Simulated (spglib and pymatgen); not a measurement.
# Y₄C₄I₃Br in Cm

Space group Cm (No. 8); a = 7.251 Å, b = 3.913 Å, c = 20.946 Å, α = 90.00°, β = 94.03°, γ = 90.00°

| atom | site | symmetry | x | y | z |
|---|---|---|---|---|---|
| Y | 2a | m | 0.1447 | 0.0000 | 0.0667 |
| Y | 2a | m | 0.1442 | 0.0000 | 0.5648 |
| Y | 2a | m | 0.3532 | 0.5000 | 0.4310 |
| Y | 2a | m | 0.3555 | 0.5000 | 0.9338 |
| C | 2a | m | 0.4229 | 0.0000 | 0.0155 |
| C | 2a | m | 0.4223 | 0.0000 | 0.5135 |
| C | 2a | m | 0.0754 | 0.5000 | 0.4822 |
| C | 2a | m | 0.0771 | 0.5000 | 0.9848 |
| I | 2a | m | 0.1737 | 0.0000 | 0.8332 |
| I | 2a | m | 0.3265 | 0.5000 | 0.1676 |
| I | 2a | m | 0.3260 | 0.5000 | 0.6658 |
| Br | 2a | m | 0.1785 | 0.0000 | 0.3413 |

Q: Decompose the zone-centre vibrations into irreducible representations and say which are IR or Raman active.

A: Point group m, 12 atoms in the primitive cell, 36 modes. Γ = 24A' + 12A''. Acoustic: 2A' + A''. IR active: 22A' + 11A''. Raman active: 22A' + 11A''. Silent: none. (Labels as in phonopy's character tables, standard setting.)

Q: Can this crystal be polar, piezoelectric or chiral, and how many independent tensor components has it?

A: 
| Item | Result |
|---|---|
| Point group | m |
| Centre of inversion | no |
| Chiral (Sohncke) group | no |
| Spontaneous polarisation | allowed, components x, z |
| Dielectric tensor | 4 independent; non-zero ε11, ε22, ε33, ε13 |
| Piezoelectric tensor | 10 independent; non-zero d11, d12, d13, d15, d24, d26, d31, d32, d33, d35 |
| Elastic tensor | 13 independent; non-zero C11, C12, C13, C15, C22, C23, C25, C33, C35, C44, C46, C55, C66 |

(Cartesian frame: b along y, a along x; Voigt indices.)

Coordinates from mp-1216139 of the Materials Project (computed, not measured). Analysis: spglib and pymatgen, 0.01 Å.
